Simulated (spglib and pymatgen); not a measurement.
Simulated powder pattern, Fe Kα, λ = 1.93735 Å (kinematic, ideal powder, no thermal factors, no anomalous dispersion; the 14 strongest lines at most, above 1 %, up to 2θ = 90°):

```json
[
 {"2θ (°)": "22.88", "I/Imax (%)": "3.9"},
 {"2θ (°)": "31.36", "I/Imax (%)": "61"},
 {"2θ (°)": "41.66", "I/Imax (%)": "11"},
 {"2θ (°)": "45.85", "I/Imax (%)": "62"},
 {"2θ (°)": "46.74", "I/Imax (%)": "18"},
 {"2θ (°)": "48.05", "I/Imax (%)": "100"},
 {"2θ (°)": "60.38", "I/Imax (%)": "37"},
 {"2θ (°)": "65.45", "I/Imax (%)": "1.7"},
 {"2θ (°)": "67.55", "I/Imax (%)": "20"},
 {"2θ (°)": "69.63", "I/Imax (%)": "15"},
 {"2θ (°)": "79.00", "I/Imax (%)": "28"},
 {"2θ (°)": "79.66", "I/Imax (%)": "16"},
 {"2θ (°)": "87.76", "I/Imax (%)": "20"}
]
```

**Question.** To which candidate does the pattern belong?
A. Tm(SiOs)2, I4/mmm (No. 139), a = b = 4.1589 Å, c = 9.4853 Å, α = β = γ = 90.00°
B. Tm(FeGe)2, I4/mmm (No. 139), a = b = 3.8732 Å, c = 10.8469 Å, α = β = γ = 90.00°
C. Tm(SiPt)2, I4/mmm (No. 139), a = b = 4.1291 Å, c = 9.8352 Å, α = β = γ = 90.00°
D. Tm(FeSi)2, I4/mmm (No. 139), a = b = 3.8525 Å, c = 9.7678 Å, α = β = γ = 90.00°

**Answer.** D, Tm(FeSi)2, I4/mmm (No. 139), a = b = 3.8525 Å, c = 9.7678 Å, α = β = γ = 90.00°

Other candidates: Tm(FeGe)2, DFT-relaxed, Materials Project mp-4660; Tm(SiPt)2, DFT-relaxed, Materials Project mp-7108; Tm(SiOs)2, DFT-relaxed, Materials Project mp-570217.

Structure: Materials Project mp-2938, relaxed with DFT. By spglib and pymatgen, symprec 0.01 Å.
